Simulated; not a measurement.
PBE against B3LYP (VWN5) for [Al(Me)2(OH2)]+, multiplicity 1. Each level is taken at its own relaxed geometries (where no basis is named, def2-TZVP; DFT functionals carry a dispersion term only where D3 is named).

The structure compared is the lowest at B3LYP (VWN5) among those that both levels reach and that pass the checks made (modes over 15 cm⁻¹, clear bonding, no singlet with degenerate open orbitals and, where defined, T1 under 0.022 for singlets or 0.03 for open shells and <S²> within 0.1 of the pure value). Its geometry at B3LYP (VWN5):

```xyz
12

Al     0.0838     0.0028    -0.1277
C      1.9214    -0.0806     0.4304
H      2.1348    -0.9944     0.9927
H      2.1925     0.7685     1.0648
H      2.5854    -0.0668    -0.4368
C     -1.1591     0.1082    -1.5903
H     -0.6263     0.1368    -2.5435
H     -1.7789     1.0080    -1.5335
H     -1.8311    -0.7547    -1.6156
O     -0.9694    -0.0350     1.4748
H     -1.9390    -0.0054     1.5083
H     -0.6141    -0.0874     2.3765
```
Charge +1, spin multiplicity 1.

```tsv
quantity	PBE	B3LYP (VWN5)	PBE − B3LYP (VWN5)
mean C–Al bond (Å)	1.927	1.922	+0.005
mean C–H bond (Å)	1.101	1.093	+0.007
mean O–Al bond (Å)	1.930	1.918	+0.012
mean O–H bond (Å)	0.978	0.971	+0.007
highest mode (cm⁻¹)	3706	3781	-75
harmonic zero-point energy (kcal/mol)	58.98	60.47	-1.49
```

The ab initio and DFT runs are restricted. Only some starts were tried; other isomers or loose complexes may lie lower. Modes are matched by rank, not by symmetry. 

B3LYP (VWN5) is itself an approximate functional, so these are differences between two approximations. Differences are taken before rounding.
Bonds are judged by distance (1.2 times the sum of covalent radii, 1.32 for bridging hydrogen, 1.5 where pieces are held stiffly; atoms across a flat four-ring of two O, N, S or halogen bridges, and doubly bridged s-block atoms, are not joined).
